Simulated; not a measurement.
Input:

Input for the program:
```yaml
crystal:
  periodic: [false, false, false]
  atoms:
    - {symbol: Be, position_ang: [-1.08798681, -0.64175935, 0.00467535]}
    - {symbol: Be, position_ang: [1.09965026, -0.62090850, 0.02888198]}
    - {symbol: Be, position_ang: [-0.01166345, 1.26266785, -0.03355733]}
basis:
  gaussian:
    orbitals: def2-TZVP
hamiltonian:
  xc: {name: wB97X-V}
relax: {f_tol: 0.003, max_steps: 100}
```

Question: Which total energy does the run end on?

Answer: -44.02187 Eh (wB97X-V/def2-TZVP). The basis has 57 functions.
